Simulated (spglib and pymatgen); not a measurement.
# YF3 in Pnma

```cif
data_F12Y4
_chemical_formula_sum 'Y4 F12'
_space_group_name_H-M_alt 'Pnma'
_space_group_IT_number 62
_space_group_name_Hall '-P 2ac 2n'
_cell_length_a 6.38818
_cell_length_b 6.85620
_cell_length_c 4.35540
_cell_angle_alpha 90.000
_cell_angle_beta 90.000
_cell_angle_gamma 90.000
loop_
_atom_site_label
_atom_site_type_symbol
_atom_site_symmetry_multiplicity
_atom_site_Wyckoff_symbol
_atom_site_fract_x
_atom_site_fract_y
_atom_site_fract_z
_atom_site_occupancy
Y1 Y 4 c 0.36917 0.25000 0.06330 1
F1 F 8 d 0.16554 0.06294 0.38136 1
F2 F 4 c 0.02183 0.25000 0.91402 1
```

Problem. What layers does a cut along (100) meet, and what is the surface unit cell?

Solution. Surface mesh 4.355 Å × 6.856 Å, angle 90.0°, area 29.86 Å². The stacking repeats (up to a lateral shift) every 6.388 Å. Layers (atoms within 0.1 Å grouped), per mesh:

| layer | height (Å) | atoms | formal charge | gap to next (Å) |
|---|---|---|---|---|
| 1 | 0.00 | F2 | -2 | 0.22 |
| 2 | 0.22 | Y | +3 | 0.70 |
| 3 | 0.92 | F | -1 | 0.28 |
| 4 | 1.20 | F | -1 | 0.70 |
| 5 | 1.89 | Y | +3 | 0.22 |
| 6 | 2.11 | F2 | -2 | 1.08 |
| 7 | 3.19 | F2 | -2 | 0.22 |
| 8 | 3.42 | Y | +3 | 0.70 |
| 9 | 4.11 | F | -1 | 0.28 |
| 10 | 4.39 | F | -1 | 0.70 |
| 11 | 5.09 | Y | +3 | 0.22 |
| 12 | 5.31 | F2 | -2 | 1.08 |

With formal charges Y +3, F -1: the layers are charged, but a repeat unit that starts at layer 4 has no dipole, Tasker type II (non-polar for that cut).

Coordinates from mp-2416 of the Materials Project (computed, not measured). Analysis: spglib and pymatgen, 0.01 Å.
